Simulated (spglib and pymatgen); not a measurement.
```
CELL_PARAMETERS angstrom
      5.62797     0.00000     0.00000
     -2.81399     4.87396     0.00000
      0.00000     0.00000    12.28783
ATOMIC_POSITIONS crystal
  K  0.00000 0.00000 0.00000
  K  0.00000 0.00000 0.50000
  K  0.33333 0.66667 0.25000
  K  0.66667 0.33333 0.75000
  Te 0.33333 0.66667 0.63539
  Te 0.66667 0.33333 0.36461
  Te 0.66667 0.33333 0.13539
  Te 0.33333 0.66667 0.86461
```

Task: Compute the reciprocal basis b1, b2, b3 (a_i·b_j = 2π δ_ij).

Result: rows in 1/Å:
```
1.1164  0.6446  0.0000
0.0000  1.2891  0.0000
0.0000  0.0000  0.5113
```

Zone volume 0.7359 Å⁻³.

Task: How many irreducible k-points remain of a Γ-centred 12×12×4 mesh, with time reversal?

Result: 57 of 576.

Task: Give a standard band path and its points in this reciprocal basis.

Result: This is not unique; one that fits is the path of Hinuma et al. (seekpath, lattice type hP2): Γ–M, M–K, K–Γ, Γ–A, A–L, L–H, H–A, L–M, H–K.

```
point      k1      k2      k3
-----  ------  ------  ------
Γ      0.0000  0.0000  0.0000
M      0.5000  0.0000  0.0000
K      0.3333  0.3333  0.0000
A      0.0000  0.0000  0.5000
L      0.5000  0.0000  0.5000
H      0.3333  0.3333  0.5000
```

Structure: Materials Project mp-2072, relaxed with DFT. By spglib and pymatgen, symprec 0.01 Å.
